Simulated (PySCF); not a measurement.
Gas-phase reaction: 2 BCl₂NH₂ → 2 BH + 2 Cl₂ + N₂H₂

Energies from PySCF (xtb for GFN2), thermal terms from the rigid-rotor harmonic-oscillator model, ideal gas at 1 bar. † marks an energy on the PBE0/def2-TZVP geometry and frequencies; other levels use their own. MP2 and CCSD(T) freeze the core. All species are closed-shell singlets. B3LYP is the form with VWN-RPA correlation. BCl₂NH₂: computed as isolated molecules; such fragments, hydroxides, amides, oligomers or adducts are transient or little studied in the gas. MP2 isn't extrapolated to the basis-set limit. CCSD(T) isn't extrapolated to the basis-set limit.

| level | ΔH°(298 K), kJ |
|---|---|
| B3LYP/def2-TZVP† | ___ |
| CCSD(T)/def2-SVP† | 1951 |
| GFN2-xTB | 1777 |
| HF/def2-TZVP† | 1842 |
| M06-2X/def2-TZVP† | ___ |
| MP2/def2-TZVPP† | 2014 |
| PBE/def2-TZVP† | ___ |
| LDA/def2-TZVP† | 2125 |
| ωB97M-V/def2-TZVP† | 1934 |
| ωB97X-V/def2-TZVP† | ___ |

**Question.** What belongs in the gaps?

**Answer.** 
- B3LYP/def2-TZVP†, ΔH°(298 K), kJ: 1893
- M06-2X/def2-TZVP†, ΔH°(298 K), kJ: 1949
- PBE/def2-TZVP†, ΔH°(298 K), kJ: 1937
- ωB97X-V/def2-TZVP†, ΔH°(298 K), kJ: 1941
